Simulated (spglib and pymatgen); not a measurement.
## Sr$_{2}$Ir: a form to analyse

```yaml
crystal:
  lattice:
    - [0.00000, 3.61223, 3.61223]
    - [3.61223, 0.00000, 3.61223]
    - [3.61223, 3.61223, 0.00000]
  atoms:
    - { symbol: Sr, position: [0.75000, 0.75000, 0.75000] }
    - { symbol: Sr, position: [0.25000, 0.25000, 0.25000] }
    - { symbol: Ir, position: [0.00000, 0.00000, 0.00000] }
```

### Question
Give the reciprocal lattice vectors (with 2π) and the volume of the Brillouin zone.

### Answer
rows in 1/Å:
```
-0.8697   0.8697   0.8697
 0.8697  -0.8697   0.8697
 0.8697   0.8697  -0.8697
```

Zone volume 2.631 Å⁻³.

### Question
How many irreducible k-points remain of a Γ-centred 11×11×11 mesh, with time reversal?

### Answer
56 of 1331.

### Question
Give a standard band path and its points in this reciprocal basis.

### Answer
One answer among several that fit: the path of Hinuma et al. (seekpath, lattice type cF2): Γ–X, X–U, K–Γ, Γ–L, L–W, W–X.

```tsv
point	k1	k2	k3
Γ	0.0000	0.0000	0.0000
X	0.5000	0.0000	0.5000
U	0.6250	0.2500	0.6250
K	0.3750	0.3750	0.7500
L	0.5000	0.5000	0.5000
W	0.5000	0.2500	0.7500
```

Structure: Materials Project mp-1062620, relaxed with DFT. Analysis: spglib and pymatgen, 0.01 Å.
